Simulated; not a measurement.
Band structure of FeCu3S4 (I-42m, 8 atoms in the cell).

```yaml
crystal:
  lattice:
    - [-2.55555, 2.55555, 5.05715]
    - [2.55555, -2.55555, 5.05715]
    - [2.55555, 2.55555, -5.05715]
  atoms:
    - { symbol: Fe, position: [0.00000, 0.00000, 0.00000], spin: 4.0 }
    - { symbol: Cu, position: [0.50000, 0.50000, 0.00000] }
    - { symbol: Cu, position: [0.75000, 0.25000, 0.50000] }
    - { symbol: Cu, position: [0.25000, 0.75000, 0.50000] }
    - { symbol: S, position: [0.12109, 0.63385, 0.00000] }
    - { symbol: S, position: [0.36615, 0.36615, 0.48724] }
    - { symbol: S, position: [0.63385, 0.12109, 0.00000] }
    - { symbol: S, position: [0.87891, 0.87891, 0.51276] }
```
(The spins are starting values, not results.)

Level of theory: PBEsol, PAW files made with PBE (plane waves).

Settings: kpoints.mp_grid.grid = 6 6 6; hamiltonian.xc = pbesol; hamiltonian.pseudopotentials = {kind: paw} (the program's default PAW files); magnetization.spin_polarized = true; scf.occupations.method = fermi_dirac; scf.occupations.width = 0.1 eV; kpoints.band_path.npoints = 10.

The starting cell comes from a database of computed structures (which also holds hypothetical and non-ambient phases and stackings), without a prior relaxation at this level. Its lattice was rescaled by a random factor within 2.5 % of one. With one magnetic atom in the cell only a parallel order is possible.

Levels in eV from the Fermi level, bands 46 to 53 of the first spin channel:
```csv
point,46,47,48,49,50,51,52,53
Γ,-1.67,-1.67,-1.24,-1.11,1.46,1.46,1.48,3.30
X,-1.26,-0.10,-0.04,0.17,0.25,0.31,0.37,4.35
Y,-1.31,-0.32,-0.25,-0.04,0.13,0.22,0.28,4.60
S,-1.19,-1.14,-1.01,-0.77,-0.63,0.39,0.43,4.37
Z,-1.54,-0.54,-0.45,-0.45,-0.25,-0.03,-0.03,3.92
S1,-1.19,-1.14,-1.01,-0.77,-0.63,0.39,0.43,4.37
N,-1.13,-0.98,-0.71,-0.58,-0.53,0.16,0.44,5.68
P,-0.67,-0.46,-0.31,-0.03,0.16,0.28,0.28,5.03
Y1,-1.31,-0.32,-0.25,-0.04,0.13,0.22,0.28,4.60
```

Bands cross the Fermi level along this path, so the cell is metallic at this level.

The net moment of the cell came out as 2.56 μB.

Keys are those of the program.
